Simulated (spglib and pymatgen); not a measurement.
This cell was written in a non-standard basis with a shifted origin.

```
CELL_PARAMETERS angstrom
      5.95736   -11.52474     3.56438
      0.00000   -11.52474     3.56438
      0.00000     0.00000    -3.56438
ATOMIC_POSITIONS crystal
  B  0.23662 0.92293 0.16135
  B  0.82387 0.59787 0.42354
  B  0.32387 0.69119 0.01686
  B  0.84821 0.15024 0.00025
  B  0.59913 0.91593 0.51686
  B  0.73662 0.54063 0.27905
  B  0.07479 0.42366 0.50025
  B  0.18638 0.59087 0.77905
  B  0.92276 0.23127 0.15583
  B  0.42276 0.86001 0.28457
  B  0.09913 0.82261 0.92354
  B  0.50024 0.28253 0.78457
  B  0.34821 0.09014 0.44015
  B  0.57479 0.36356 0.94015
  B  0.68638 0.97317 0.66135
  B  0.00024 0.65379 0.65583
  Dy 0.83959 0.97869 0.32008
  Dy 0.58341 0.53511 0.62032
  Dy 0.08341 0.23487 0.82008
  Dy 0.33959 0.27893 0.12032
  Os 0.35259 0.52219 0.37658
  Os 0.07041 0.99161 0.56382
  Os 0.57041 0.80437 0.87658
  Os 0.85259 0.70943 0.06382
```

**Question.** Reduce this cell to its standard setting and name the space group.

**Answer.** Orthorhombic, point group mmm, Pearson symbol oP24; the primitive cell holds 24 atoms. Sites, in one of the equivalent choices of origin:

Space group Pbam (No. 55); a = 5.9574 Å, b = 11.5247 Å, c = 3.5644 Å, α = 90.00°, β = 90.00°, γ = 90.00°

```csv
atom,site,symmetry,x,y,z
Dy,4g,..m,0.1281,0.1501,0.0000
B,4h,..m,0.2887,0.3144,0.5000
B,4h,..m,0.3633,0.4699,0.5000
B,4h,..m,0.3876,0.0467,0.5000
B,4h,..m,0.4749,0.1911,0.5000
Os,4g,..m,0.1411,0.4064,0.0000
```

Structure: Materials Project mp-1192250, relaxed with DFT. (spglib and pymatgen; tolerance 0.01 Å.)
